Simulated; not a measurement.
# CaCu3 (built on the sites of a database entry of MgAg3): following an unstable mode, part 2 of 2

Which phase does CaCu3 (built on the sites of a database entry of MgAg3) fall into along its unstable mode, and how much energy does it gain?

DFT PBEsol, scalar-relativistic, plane waves, PAW.

So far, highest frequency on the path or at a solved wavevector (cm⁻¹): step 2 (the dispersion) 257. Also lowest frequency on the path (cm⁻¹): step 2 -61.6.

The structure was built from a prototype and need not be the compound's stable phase.

**6. Relaxation from the frozen mode**

Starting from the lowest point found, all atoms and the cell are let go, so that strain and other modes of the same symmetry can join in.

input.yaml

```yaml
crystal:
  lattice:
    - [3.9752433592, 3.9752433592, 0.0]
    - [3.9752433592, 0.0, 3.9752433592]
    - [3.9752433592, 0.0, -3.9752433592]
  atoms:
    - { symbol: Ca, position: [0.0569208347, -0.0569208347, 0.0] }
    - { symbol: Ca, position: [-0.0569208347, 0.5569208347, 0.5] }
    - { symbol: Cu, position: [0.4443451487, 0.0556548513, 0.5] }
    - { symbol: Cu, position: [0.5556548513, 0.4443451487, 0.0] }
    - { symbol: Cu, position: [0.0, 0.4721725743, -0.0278274257] }
    - { symbol: Cu, position: [0.0, 0.0278274257, 0.5278274257] }
    - { symbol: Cu, position: [0.5, 0.0278274257, 0.0278274257] }
    - { symbol: Cu, position: [0.5, 0.4721725743, 0.4721725743] }
kpoints:
  mp_grid: { grid: [8, 8, 8] }
hamiltonian:
  xc: pbesol
scf:
  occupations: { method: methfessel_paxton, width: 0.15 }
output:
  forces: true
  stress: true
  eigenvalues: true
relax:
  adjacent_minimum: "off"
  f_tol: 0.002
  max_steps: 120
  cell: { stress_tol: 0.03 }
```

Command:

```sh
$ dft run input.yaml --threads 8 --pin off --max-ram 14336MiB --backend cpu --events-out ev --progress --plain --runs-dir out
```

Numbers of over 12 decimals in the logs are rounded to 6 here.

Output:

```text
[...]
Crystal: 8 atoms, lattice volume = 125.638 Å³
Basis set: ecut = 420 eV, 2445 PW (Γ), exchange–correlation on 80×80×80 points (8 copies of the dense FFT grid, shifted against one another)
Bands: 81, of which v1, the nominal top of the filled ones, is band 67 counted from 1 (66 counted from 0)
Symmetry: 8 space group operations
[...]
k-points: 95 of 512
[...]
SCF iter   1: F=—  HF=-43118.499391 eV  |F-HF|=—  |Δ(HF+E_count)|=         —  Δρ=1.54e-2  dr2=1.67e-1  ethr=1.77e-3  ⟨swp⟩=7.1  Hψ=31339  notcnv=0  defer=40
[...]
SCF iter   8: F=-43118.458516 eV  HF=-43118.458516 eV  |F-HF|=1.90e-8  |Δ(HF+E_count)|=   1.22e-7  S|Δr|=    0.00e0  Δρ=4.95e-6  dr2=3.50e-8  ethr=7.46e-11  ⟨swp⟩=7.7  Hψ=35887  notcnv=0
SCF 1 converged in 8 iterations: F = -43118.458516 eV  dr2 = 3.50e-8
[...]
relax step   1: F+E_penalty+E_count = -43118.45851606 eV  Δ(F+E_penalty+E_count) = +0.000e0 eV  max|allowed force component| = 2.215e-2 eV/Å  Δτ_max = 0.0000 Å  P = +1.616 GPa  Ω = 125.638 Å³  (8 SCF iters, dr2 threshold 1.00e-7 eV, accepted)
Crystal: 8 atoms, lattice volume = 128.621 Å³
Basis set: ecut = 420 eV, 2525 PW (Γ), exchange–correlation on 80×80×80 points (8 copies of the dense FFT grid, shifted against one another)
[...]
iter 1 solved again at ethr=9.44e-5 eV; its pass at ethr=3.10e-3 eV (dr2=1.27e-1 eV) is discarded
[...]
SCF iter   8: F=-43118.481358 eV  HF=-43118.481359 eV  |F-HF|=3.20e-7  |Δ(HF+E_count)|=   9.94e-7  S|Δr|=    0.00e0  Δρ=1.58e-5  dr2=3.05e-7  ethr=5.97e-10  ⟨swp⟩=3.4  Hψ=26560  notcnv=0
SCF 2 converged in 8 iterations: F = -43118.481358 eV  dr2 = 3.05e-7
relax step   2: F+E_penalty+E_count = -43118.48135825 eV  Δ(F+E_penalty+E_count) = -2.284e-2 eV  max|allowed force component| = 4.925e-2 eV/Å  Δτ_max = 0.0170 Å  P = -0.076 GPa  Ω = 128.621 Å³  energy of the carried Pulay correction = -9.286e-4 eV  (8 SCF iters, dr2 threshold 8.00e-7 eV, accepted)
Crystal: 8 atoms, lattice volume = 129.149 Å³
Basis set: ecut = 420 eV, 2549 PW (Γ), exchange–correlation on 80×80×80 points (8 copies of the dense FFT grid, shifted against one another)
[...]
SCF iter   7: F=-43118.489052 eV  HF=-43118.489052 eV  |F-HF|=4.91e-7  |Δ(HF+E_count)|=   1.36e-7  S|Δr|=    0.00e0  Δρ=1.87e-5  dr2=3.49e-7  ethr=3.58e-10  ⟨swp⟩=4.9  Hψ=27267  notcnv=0
SCF 3 converged in 7 iterations: F = -43118.489052 eV  dr2 = 3.49e-7
relax step   3: F+E_penalty+E_count = -43118.48905165 eV  Δ(F+E_penalty+E_count) = -7.693e-3 eV  max|allowed force component| = 3.331e-2 eV/Å  Δτ_max = 0.0284 Å  P = -0.368 GPa  Ω = 129.149 Å³  energy of the carried Pulay correction = -1.091e-3 eV  (7 SCF iters, dr2 threshold 4.79e-7 eV, accepted)
[... from here on, the SCF cycles and remarks between the steps are left out ...]
relax step   4: F+E_penalty+E_count = -43118.49787301 eV  Δ(F+E_penalty+E_count) = -8.821e-3 eV  max|allowed force component| = 2.208e-2 eV/Å  Δτ_max = 0.0408 Å  P = -0.320 GPa  Ω = 129.080 Å³  energy of the carried Pulay correction = -1.070e-3 eV  (6 SCF iters, dr2 threshold 8.00e-7 eV, accepted)
relax step   5: F+E_penalty+E_count = -43118.49925605 eV  Δ(F+E_penalty+E_count) = -1.383e-3 eV  max|allowed force component| = 9.262e-3 eV/Å  Δτ_max = 0.0163 Å  P = +0.036 GPa  Ω = 128.694 Å³  energy of the carried Pulay correction = -9.511e-4 eV  (6 SCF iters, dr2 threshold 3.34e-7 eV, accepted)
relax step   6: F+E_penalty+E_count = -43118.49978619 eV  Δ(F+E_penalty+E_count) = -5.301e-4 eV  max|allowed force component| = 5.564e-3 eV/Å  Δτ_max = 0.0101 Å  P = -0.019 GPa  Ω = 128.694 Å³  energy of the carried Pulay correction = -9.511e-4 eV  (6 SCF iters, dr2 threshold 8.05e-8 eV, accepted)
relax step   7: F+E_penalty+E_count = -43118.49981983 eV  Δ(F+E_penalty+E_count) = -3.364e-5 eV  max|allowed force component| = 2.759e-3 eV/Å  Δτ_max = 0.0025 Å  P = +0.008 GPa  Ω = 128.634 Å³  energy of the carried Pulay correction = -9.328e-4 eV  (8 SCF iters, dr2 threshold 1.94e-9 eV, accepted)
relax step   8: F+E_penalty+E_count = -43118.49982196 eV  Δ(F+E_penalty+E_count) = -2.128e-6 eV  max|allowed force component| = 1.281e-4 eV/Å  Δτ_max = 0.0005 Å  P = +0.001 GPa  Ω = 128.646 Å³  energy of the carried Pulay correction = -9.364e-4 eV  (8 SCF iters, dr2 threshold 4.76e-10 eV, accepted)
relax step   9: F+E_penalty+E_count = -43118.50129143 eV  Δ(F+E_penalty+E_count) = -1.469e-3 eV  max|allowed force component| = 4.594e-4 eV/Å  Δτ_max = 0.0000 Å  P = +0.017 GPa  Ω = 128.646 Å³  stress off target by 5.28e-2 GPa  SCF on the basis re-selected at this cell (its energy is not comparable with the rows above)  (8 SCF iters)
relax step  10: F+E_penalty+E_count = -43118.50128598 eV  Δ(F+E_penalty+E_count) = +5.444e-6 eV  max|allowed force component| = 8.518e-4 eV/Å  Δτ_max = 0.0031 Å  P = -0.027 GPa  Ω = 128.742 Å³  energy of the carried Pulay correction = -3.351e-5 eV  (8 SCF iters, dr2 threshold 6.96e-9 eV, accepted)
relax step  11: F+E_penalty+E_count = -43118.50130868 eV  Δ(F+E_penalty+E_count) = -2.270e-5 eV  max|allowed force component| = 2.171e-4 eV/Å  Δτ_max = 0.0004 Å  P = -0.000 GPa  Ω = 128.687 Å³  energy of the carried Pulay correction = -1.752e-5 eV  (7 SCF iters, dr2 threshold 2.78e-9 eV, accepted)
[...]
SCF iter   5: F=-43118.501326 eV  HF=-43118.501326 eV  |F-HF|=3.64e-11  |Δ(HF+E_count)|=    0.00e0  S|Δr|=    0.00e0  Δρ=1.11e-7  dr2=2.33e-11  ethr=1.00e-12  ⟨swp⟩=5.8  Hψ=33555  notcnv=0
SCF 12 converged in 5 iterations: F = -43118.501326 eV  dr2 = 2.33e-11
relax step  12: F+E_penalty+E_count = -43118.50132639 eV  Δ(F+E_penalty+E_count) = -1.771e-5 eV  max|allowed force component| = 2.150e-4 eV/Å  Δτ_max = 0.0000 Å  P = -0.000 GPa  Ω = 128.687 Å³  stress off target by 8.99e-4 GPa  SCF on the basis re-selected at this cell (its energy is not comparable with the rows above)  (5 SCF iters)
[...]
SCF converged after 5 iterations
[...]
Free energy (F): -43118.501326 eV
[...]
Internal energy: -43118.499904 eV  (E = F + TS)
E sigma→0 (E₀):  -43118.500971 eV
Entropy (-TS):   -0.001422 eV (-0.178 meV/atom)
Fermi energy:    12.425630 eV
[...]
--- Forces (eV/Å), atoms counted from 1 ---
  atom   1  Ca    -0.00000000     0.00021501    -0.00021501
  atom   2  Ca     0.00000000    -0.00021501     0.00021501
  atom   3  Cu     0.00000000    -0.00000507     0.00000507
  atom   4  Cu     0.00000000     0.00000507    -0.00000507
  atom   5  Cu     0.00017336    -0.00000000    -0.00000000
  atom   6  Cu    -0.00017336     0.00000000     0.00000000
  atom   7  Cu    -0.00017336     0.00000000     0.00000000
  atom   8  Cu     0.00017336    -0.00000000    -0.00000000
  max |Σ_I F_I| component: 4.34e-19 eV/Å
--- Stress (GPa, compression-positive) ---
       -0.000708       0.000000       0.000000
        0.000000      -0.000015      -0.000884
        0.000000      -0.000884      -0.000015
  P = ⅓ Tr σ = -0.0002 GPa (-0.002 kbar)
--- Band table (eV; the first three rows and the last of 95) ---
  k-point 0: bands = [... 63 lower, 11.5985, 12.3442, 12.3733, 12.4161, 12.4796, 12.5842, 12.7253, 13.7635, ... 10 higher]
  k-point 1: bands = [... 63 lower, 10.9639, 12.0066, 12.0955, 12.3039, 12.8252, 12.9708, 13.3246, 13.6102, ... 10 higher]
  k-point 2: bands = [... 63 lower, 10.4290, 11.7083, 11.9015, 12.2022, 12.9592, 13.3595, 13.3831, 13.5563, ... 10 higher]
  k-point 94: bands = [... 63 lower, 10.3570, 10.5726, 11.3777, 11.8990, 12.0544, 14.1431, 14.5578, 14.6898, ... 10 higher]
--- Relaxed structure (10 steps of the walk, 10 accepted, 2 SCFs on fresh bases) ---
  F+E_penalty+E_count = -43118.50132639 eV   max|allowed force component| = 2.150e-4 eV/Å   (the final SCF, on the basis selected at the relaxed cell)
  cell:  # Å, volume = 128.6870 Å³
    - [4.212474, 3.908292, -0.015172]
    - [4.212474, -0.015172, 3.908292]
    - [4.212474, 0.015172, -3.908292]
  atoms:
    - { symbol: Ca, position: [0.069402, -0.069402, 0.0] }
    - { symbol: Ca, position: [-0.069402, 0.569402, 0.5] }
    - { symbol: Cu, position: [0.424460, 0.075540, 0.5] }
    - { symbol: Cu, position: [0.575540, 0.424460, 8.326672684688674e-17] }
    - { symbol: Cu, position: [-6.505213034913027e-19, 0.470184, -0.029816] }
    - { symbol: Cu, position: [2.168404344971009e-19, 0.029816, 0.529816] }
    - { symbol: Cu, position: [0.5, 0.029816, 0.029816] }
    - { symbol: Cu, position: [0.5, 0.470184, 0.470184] }
```

Wall time 3.5 min (8 threads of Arm Neoverse N1, shared host); peak memory 1.2 GiB.

The steps of the relaxation:

```tsv
step	energy less that of the first step (eV)	largest force component (eV/Å)	pressure (GPa)	volume (Å³)
1	0.0000	0.0221	1.62	125.64
2	-0.0228	0.0492	-0.08	128.62
3	-0.0305	0.0333	-0.37	129.15
4	-0.0394	0.0221	-0.32	129.08
5	-0.0407	0.0093	0.04	128.69
6	-0.0413	0.0056	-0.02	128.69
7	-0.0413	0.0028	0.01	128.63
8	-0.0413	0.0001	0.00	128.65
9*	-0.0428	0.0005	0.02	128.65
10	-0.0428	0.0009	-0.03	128.74
11	-0.0428	0.0002	0.00	128.69
12*	-0.0428	0.0002	0.00	128.69
```

Relaxation steps marked * repeat the geometry before them on a plane-wave basis chosen anew for their cell, so energy and pressure can jump there.

The run keeps the 8 symmetry operations that it works with, so distortions that break them were not tested.

```tsv
conventional cell, symmetrised	before	after	change
a (Å)	5.622	5.506	-2.1 %
b (Å)	7.950	8.425	+6.0 %
c (Å)	5.622	5.549	-1.3 %
volume (Å³/atom)	15.70	16.09	+2.4 %
```

The atoms that moved most (Å, as changes of fractional coordinates times the final cell):

```tsv
atom	dx	dy	dz	length
Cu3	0.000	-0.078	0.078	0.110
Cu4	0.000	0.078	-0.078	0.110
Ca1	0.000	0.049	-0.049	0.069
Ca2	0.000	-0.049	0.049	0.069
Cu8	-0.017	0.000	0.000	0.017
Cu7	0.017	0.000	0.000	0.017
Cu6	0.017	0.000	0.000	0.017
Cu5	-0.017	0.000	0.000	0.017
```

The relaxed structure:

```cif
data_structure
_symmetry_space_group_name_H-M 'P 1'
_symmetry_Int_Tables_number 1
_cell_length_a 5.7463
_cell_length_b 5.7463
_cell_length_c 5.7463
_cell_angle_alpha 85.710
_cell_angle_beta 57.249
_cell_angle_gamma 57.737
_cell_volume 128.69
loop_
_atom_site_label
_atom_site_type_symbol
_atom_site_fract_x
_atom_site_fract_y
_atom_site_fract_z
_atom_site_occupancy
Ca1 Ca 0.06940 0.93060 0.00000 1
Ca2 Ca 0.93060 0.56940 0.50000 1
Cu3 Cu 0.42446 0.07554 0.50000 1
Cu4 Cu 0.57554 0.42446 0.00000 1
Cu5 Cu 0.00000 0.47018 0.97018 1
Cu6 Cu 0.00000 0.02982 0.52982 1
Cu7 Cu 0.50000 0.02982 0.02982 1
Cu8 Cu 0.50000 0.47018 0.47018 1
```

Numbers from this step:

```
pressure        : -2.46e-4 GPa
volume per atom : 16.09 Å³
```

The distorted start has space group Imma; the relaxation ends in Imma.

**7. The new phase in its own primitive cell**

The relaxed structure is symmetrised, reduced to its primitive cell and relaxed tightly, as its phonons need.

input.yaml

```yaml
crystal:
  lattice:
    - [-2.7528519509, 4.2124744948, 2.7743082107]
    - [2.7528519509, -4.2124744948, 2.7743082107]
    - [2.7528519509, 4.2124744948, -2.7743082107]
  atoms:
    - { symbol: Ca, position: [0.6805984346, 0.9305984346, 0.75] }
    - { symbol: Ca, position: [0.3194015654, 0.0694015654, 0.25] }
    - { symbol: Cu, position: [0.8255399123, 0.5755399123, 0.25] }
    - { symbol: Cu, position: [0.1744600877, 0.4244600877, 0.75] }
    - { symbol: Cu, position: [0.7798160623, 0.5, 0.7798160623] }
    - { symbol: Cu, position: [0.2201839377, 0.5, 0.2201839377] }
    - { symbol: Cu, position: [0.2201839377, 0.0, 0.7201839377] }
    - { symbol: Cu, position: [0.7798160623, 0.0, 0.2798160623] }
kpoints:
  mp_grid: { grid: [8, 8, 8] }
hamiltonian:
  xc: pbesol
scf:
  occupations: { method: methfessel_paxton, width: 0.15 }
output:
  forces: true
  stress: true
  eigenvalues: true
relax:
  adjacent_minimum: "off"
  f_tol: 0.001
  max_steps: 60
  cell: { stress_tol: 0.01 }
```

Output:

```text
[...]
Crystal: 8 atoms, lattice volume = 128.687 Å³
Basis set: ecut = 420 eV, 2499 PW (Γ), exchange–correlation on 80×80×80 points (8 copies of the dense FFT grid, shifted against one another)
Bands: 81, of which v1, the nominal top of the filled ones, is band 67 counted from 1 (66 counted from 0)
Symmetry: 8 space group operations
[...]
k-points: 95 of 512
[...]
- { symbol: Ca, position: [0.3194015654, 0.069402, 0.25] }
    - { symbol: Cu, position: [0.8255399123, 0.5755399123, 0.25] }
    - { symbol: Cu, position: [0.174460, 0.424460, 0.75] }
    - { symbol: Cu, position: [0.7798160623, 0.5, 0.7798160623] }
    - { symbol: Cu, position: [0.2201839377, 0.5, 0.2201839377] }
    - { symbol: Cu, position: [0.220184, -2.7755575615628914e-17, 0.7201839377] }
    - { symbol: Cu, position: [0.779816, -2.7755575615628914e-17, 0.2798160623] }
[key lines of the parts left out:]
SCF converged after 7 iterations
Free energy (F): -43118.501326 eV
Fermi energy:    12.425630 eV
P = ⅓ Tr σ = -0.0002 GPa (-0.002 kbar)
```

It took 37 s on 8 threads; peak memory 1.2 GiB; 4.8 min of CPU time.

Little changed from the start: no atom moved by 0.005 Å and no cell edge by 0.1 %.

Numbers from this step:

| Property | Result |
| --- | --- |
| pressure | -2.42e-4 GPa |

The largest force component left is 0.30 meV/Å and the pressure is 0.000 GPa, within the tolerances set. The cell now holds 16.09 Å³/atom.

**8. Modes of the new phase, k-mesh 8×8×8**

A relaxed structure may still be a saddle point, so its zone-centre modes are computed. No field response is asked, since the mesh shows no gap.

Edit input.yaml of step 7 so:

```diff
@@ -21,9 +21,4 @@
 output:
-  forces: true
-  stress: true
   eigenvalues: true
-relax:
-  adjacent_minimum: "off"
-  f_tol: 0.001
-  max_steps: 60
-  cell: { stress_tol: 0.01 }
+phonons:
+  method: dfpt
```

Output:

```text
[...]
Crystal: 8 atoms, lattice volume = 128.687 Å³
Basis set: ecut = 420 eV, 2499 PW (Γ), exchange–correlation on 80×80×80 points (8 copies of the dense FFT grid, shifted against one another)
Bands: 81, of which v1, the nominal top of the filled ones, is band 67 counted from 1 (66 counted from 0)
Symmetry: 8 space group operations
k-points: 260 of 512 (irreducible under 1 space group operation, time reversal used)
[...]
SCF iter   1: F=—  HF=-43118.542442 eV  |F-HF|=—  |Δ(HF+E_count)|=         —  Δρ=1.55e-2  dr2=1.75e-1  ethr=1.77e-3  ⟨swp⟩=7.5  Hψ=86246  notcnv=0  defer=94
[...]
SCF iter  12: F=-43118.501326 eV  HF=-43118.501326 eV  |F-HF|=7.28e-12  |Δ(HF+E_count)|=  2.18e-11  S|Δr|=    0.00e0  Δρ=4.83e-8  dr2=4.48e-12  ethr=1.00e-12  ⟨swp⟩=9.6  Hψ=109412  notcnv=0
SCF 1 converged in 12 iterations: F = -43118.501326 eV  dr2 = 4.48e-12
[...]
DFPT response loops at Γ: preconditioner auto → Kerker (q_TF=auto, 2.747 Å⁻¹) (partly filled bands, converged f_vac=0.000); β = 1.00, the filter's whole step (`scf.mixing.beta` (0.50) is not read by the response loops under this deck's `scf.mixing.preconditioner`; to damp them name `kerker` or `kerker_dos`, under which they read `scf.mixing.beta`, and type it under 1.00, their step now; both keys bind the ground state too); Broyden in place of MSR1
SCF converged after 12 iterations
[...]
Free energy (F): -43118.501326 eV
[...]
Internal energy: -43118.499904 eV  (E = F + TS)
E sigma→0 (E₀):  -43118.500971 eV
Entropy (-TS):   -0.001422 eV (-0.178 meV/atom)
Fermi energy:    12.425630 eV
[...]
--- Band table (eV; the first three rows and the last of 260) ---
  k-point 0: bands = [... 63 lower, 11.5985, 12.3442, 12.3733, 12.4161, 12.4796, 12.5842, 12.7253, 13.7635, ... 10 higher]
  k-point 1: bands = [... 63 lower, 10.9639, 12.0066, 12.0955, 12.3039, 12.8252, 12.9708, 13.3246, 13.6102, ... 10 higher]
  k-point 2: bands = [... 63 lower, 10.4290, 11.7083, 11.9015, 12.2022, 12.9592, 13.3595, 13.3831, 13.5563, ... 10 higher]
  k-point 259: bands = [... 63 lower, 10.3570, 10.5726, 11.3777, 11.8990, 12.0544, 14.1431, 14.5578, 14.6898, ... 10 higher]
--- Phonons (Γ-DFPT): 9 representative perturbations + reference, on 260 of 512 k-points (Σ response iterations 37) ---
  k mesh reduced under 1 symmetry operation, with k and −k counted as one. Each operation leaves every solved perturbation unchanged. A smaller set is not used because it would not reduce the number of displacements times k-points to solve
  ASR residual: 1.102e-4 → 0.000e0 eV/Å²; symmetrization residual: 8.014e-5 eV/Å²
  ASR residual per site (eV/Å²): 6.99e-5 6.99e-5 1.10e-4 1.10e-4 9.13e-5 9.13e-5 9.13e-5 9.13e-5
  Γ frequencies (cm⁻¹): -63.59 -25.79 0.00 0.00 0.00 55.87 59.56 83.83 94.75 109.76 120.74 122.27 125.55 127.70 137.89 144.36 150.70 152.84 211.81 214.93 227.52 246.77 256.52 258.69
  non-analytic LO–TO correction: not included (Born effective charges unavailable; polar crystals: no LO–TO splitting at Γ)
```

Wall time 18 min (8 threads); peak memory 7.3 GiB.

Numbers from this step:

```
sum-rule residual before enforcement                    : 1.10e-4 eV/Å²
point group                                             : mmm
highest optical mode at the zone centre (no LO-TO term) : 258.7 cm⁻¹
lowest optical zone-centre mode                         : -63.59 cm⁻¹
```

Patterns of degenerate modes are one choice out of their space. The modes at Γ (shares of kinetic energy by element, %) (negative means imaginary):

```tsv
mode	frequency (cm⁻¹)	symmetry	Ca %	Cu %
1	-63.6	B3g	23	77
2	-25.8	B3g	2	98
3	0.0	acoustic	17	83
4	0.0	acoustic	17	83
5	0.0	acoustic	17	83
6	55.9	B3u	8	92
7	59.6	B1g	0	100
8	83.8	B1u	11	89
9	94.8	Ag	25	75
10	109.8	B2g	15	85
11	120.7	B1g	0	100
12	122.3	B2u	22	78
13	125.5	B1u	3	97
14	127.7	B2g	10	90
15	137.9	Ag	0	100
16	144.4	B3u	7	93
17	150.7	Au	0	100
18	152.8	B3g	2	98
19	211.8	B3g	74	26
20	214.9	B3u	67	33
21	227.5	B2u	61	39
22	246.8	B1u	69	31
23	256.5	B2g	75	25
24	258.7	Ag	75	25
```

Displacements in mode 1 (-63.6 cm⁻¹), the largest set to 1:
```
Ca1  0.00  1.00  0.00
Ca2  0.00 -1.00  0.00
Cu3  0.00  0.16  0.00
Cu4  0.00 -0.16  0.00
Cu5 -0.49  0.00 -0.89
Cu6  0.49  0.00  0.89
Cu7 -0.49  0.00  0.89
Cu8  0.49  0.00 -0.89
```

Displacements in mode 18 (152.8 cm⁻¹), the largest set to 1:
```
Ca1  0.00  0.21  0.00
Ca2  0.00 -0.21  0.00
Cu3  0.00  1.00  0.00
Cu4  0.00 -1.00  0.00
Cu5 -0.41  0.00  0.39
Cu6  0.41  0.00 -0.39
Cu7 -0.41  0.00 -0.39
Cu8  0.41  0.00  0.39
```

Before it was imposed, the acoustic sum rule was missed by 1.1e-4 eV/Å². Small misses are needed for a sound result but don't prove that mesh and cutoff are converged. The lowest optical mode is imaginary, 63.6i cm⁻¹, so the energy falls along it.

**9. What came out**

```yaml
unstable_mode_of_the_parent: q = (-0.5, -0.5, -0.5), 62i cm⁻¹
depth_at_the_lowest_point_sampled: 13.5 meV/atom
largest_atomic_shift_at_that_point: 0.32 Å
space_group_reached_within_0p01_a: Imma
energy_gained_over_the_parent_first_relaxation_on_the_mesh_of_the_frozen_mode: 18.8 meV/atom
volume_per_atom_phase_reached: 16.1 Å³
lowest_optical_zone_centre_mode_phase_reached: -63.6 cm⁻¹
highest_optical_mode_at_the_zone_centre_no_lo_to_term_phase_reached: 259 cm⁻¹
```

In words: Along this mode the structure falls into Imma, 18.8 meV/atom below the parent. At the parent's cell the well is 13.50 meV/atom deep on the steps tried, with its lowest point at a shift of 0.32 Å. Relaxing atoms and cell changes the gain by +5.28 meV/atom against the lowest step (energies at zero smearing). The new phase still has an imaginary mode at the zone centre of its cell, so it is a saddle point on the way to a lower structure. Of the 5 patterns followed to their end from this parent, this one ends 75.8 meV/atom above the lowest, I4/mmm. Each path keeps the symmetry of its pattern, so a lower phase may lie along a pattern not tried. The q mesh stands for a supercell only 8.0 Å across, so branches between the solved wavevectors are rough. With no gap, or one that is small against the smearing, the frequencies hang on the k mesh and the smearing, most of all near Kohn anomalies. The phonon runs are without spin polarisation, although the cell has an odd electron count. The starting cell was built on a prototype and not taken from a measurement, so the phase need not exist.

[Logs are printed without paths, hosts, clocks, repeated set-up lines and the standing remarks that a program may print on its own settings, such as how far it seeks lower states.]

[Hosts, paths, dates, database ids (printed as entryN), source tags and the programs' standing remarks are cut or masked in the printed files.]
